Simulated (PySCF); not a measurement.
Gas-phase reaction: 2 AlH₂Cl + AlCl₂ → 3 Al + 4 HCl

Energies from PySCF (xtb for GFN2), thermal terms from the rigid-rotor harmonic-oscillator model, ideal gas at 1 bar. † marks an energy on the PBE0/def2-TZVP geometry and frequencies; other levels use their own. MP2 and CCSD(T) freeze the core. 6-31G* has spherical d functions here. Open shells (unrestricted): AlCl₂ (multiplicity 2), Al (multiplicity 2, electronic degeneracy 6); the rest are closed-shell singlets. GFN2 has no spin-polarisation term. Spin-orbit splitting is ignored; it lowers the true energy and changes the entropy of Al. B3LYP is the form with VWN-RPA correlation. AlH₂Cl: computed as isolated molecules; such fragments, hydroxides, amides, oligomers or adducts are transient or little studied in the gas. MP2 isn't extrapolated to the basis-set limit; its ΔH°(298 K) is 1104.7 kJ in def2-SVP and 1116.0 kJ in def2-TZVPP. CCSD(T) isn't extrapolated to the basis-set limit; its ΔH°(298 K) is 1043.3 kJ in def2-SVP and 1053.2 kJ in def2-TZVPP. The harmonic model lacks anharmonicity and excited electronic states, which grow with temperature; levels with a mode under 35 cm⁻¹ are left out.

```tsv
level	ΔE electronic, kJ	ΔH°(298 K), kJ	ΔS°(298 K), J/K	ΔG°(1200 K), kJ
B3LYP/6-31G*	1076	1081	445	544
B3LYP/def2-TZVP†	1057	1063	445	526
BLYP/def2-TZVP†	1022	1028	445	491
CCSD(T)/def2-SVP†	1037	1043	445	506
CCSD(T)/def2-TZVPP†	1047	1053	445	516
GFN2-xTB	1973	1970	444	1435
MP2/def2-SVP†	1099	1105	445	568
PBE/def2-SVP	1090	1096	444	560
PBE/def2-TZVP†	1055	1061	445	524
PBE0/def2-QZVP†	1067	1072	445	535
PBE0/def2-TZVP	1077	1083	445	546
```
ΔH° is lowest at BLYP/def2-TZVP† and highest at GFN2-xTB. No reference value is set beside these.
